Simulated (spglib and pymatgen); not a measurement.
## LiYSn in P6₃mc

```cif
data_Li8Sn8Y8
_chemical_formula_sum 'Li8 Y8 Sn8'
_space_group_name_H-M_alt 'P63mc'
_space_group_IT_number 186
_space_group_name_Hall 'P 6c -2c'
_cell_length_a 9.32274
_cell_length_b 9.32274
_cell_length_c 7.38957
_cell_angle_alpha 90.000
_cell_angle_beta 90.000
_cell_angle_gamma 120.000
loop_
_atom_site_label
_atom_site_type_symbol
_atom_site_symmetry_multiplicity
_atom_site_Wyckoff_symbol
_atom_site_fract_x
_atom_site_fract_y
_atom_site_fract_z
_atom_site_occupancy
Li1 Li 6 c 0.16739 0.33478 0.18998 1
Li2 Li 2 b 0.66667 0.33333 0.31709 1
Y1 Y 6 c 0.02564 0.51282 0.49205 1
Y2 Y 2 a 0.00000 0.00000 0.48571 1
Sn1 Sn 6 c 0.33334 0.16667 0.25707 1
Sn2 Sn 2 b 0.33333 0.66667 0.22496 1
```

Task: Describe the stacking of atomic layers parallel to (100) and the surface mesh of an ideal cut.

Result: Surface mesh 7.390 Å × 9.323 Å, angle 90.0°, area 68.89 Å². The stacking repeats (up to a lateral shift) every 8.074 Å. Layers (atoms within 0.1 Å grouped), per mesh:

```csv
layer,height (Å),atoms,gap to next (Å)
1,0.00,Li2 Sn2,1.14
2,1.14,Y,0.21
3,1.35,Y2,0.21
4,1.56,Y,1.14
5,2.70,Sn2 Li2,1.35
6,4.05,Li2 Sn2,1.24
7,5.28,Y2,0.21
8,5.49,Y2,1.24
9,6.73,Li2 Sn2,1.35
```

Coordinates from mp-504790 of the Materials Project (computed, not measured). Worked out with spglib and pymatgen to 0.01 Å.
